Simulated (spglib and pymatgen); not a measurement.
# CuBi(PSe$_{3}$)$_{2}$ structure problem

This cell was written in a non-standard basis with a shifted origin.

```
CELL_PARAMETERS angstrom
     -9.91851     5.72645    14.73771
     -3.30617     5.72645    14.73771
     -3.30617     5.72645     0.00000
ATOMIC_POSITIONS crystal
  Bi 0.92055 0.42466 0.26193
  Bi 0.25388 0.59133 0.09526
  Cu 0.58722 0.25800 0.42860
  Cu 0.58722 0.75800 0.92860
  P  0.25388 0.01389 0.67270
  P  0.92055 0.84722 0.83937
  P  0.92055 0.00210 0.68449
  P  0.25388 0.16877 0.51782
  Se 0.55623 0.67130 0.75224
  Se 0.91226 0.55065 0.51686
  Se 0.61821 0.34470 0.60496
  Se 0.55623 0.90668 0.13595
  Se 0.29317 0.93436 0.37133
  Se 0.29317 0.16974 0.77992
  Se 0.88127 0.84626 0.57728
  Se 0.26218 0.46535 0.84034
  Se 0.88127 0.08164 0.98587
  Se 0.26218 0.70073 0.34190
  Se 0.91226 0.31527 0.01530
  Se 0.61821 0.10932 0.22125
```

**Question.** Find the space group, the conventional cell and the occupied Wyckoff positions.

**Answer.** Trigonal, point group -3m, Pearson symbol hP20; the primitive cell holds 20 atoms. Sites, in one of the equivalent choices of origin:

Space group P-31c (No. 163); a = b = 6.612 Å, c = 14.738 Å, α = β = 90.00°, γ = 120.00°

```csv
atom,site,symmetry,x,y,z
Cu,2a,3.2,0.0000,0.0000,0.2500
Bi,2d,3.2,0.6667,0.3333,0.2500
P,4f,3..,0.3333,0.6667,0.1726
Se,12i,1,0.0310,0.3250,0.3677
```

Structure: Materials Project mp-569715, relaxed with DFT. Worked out with spglib and pymatgen to 0.01 Å.
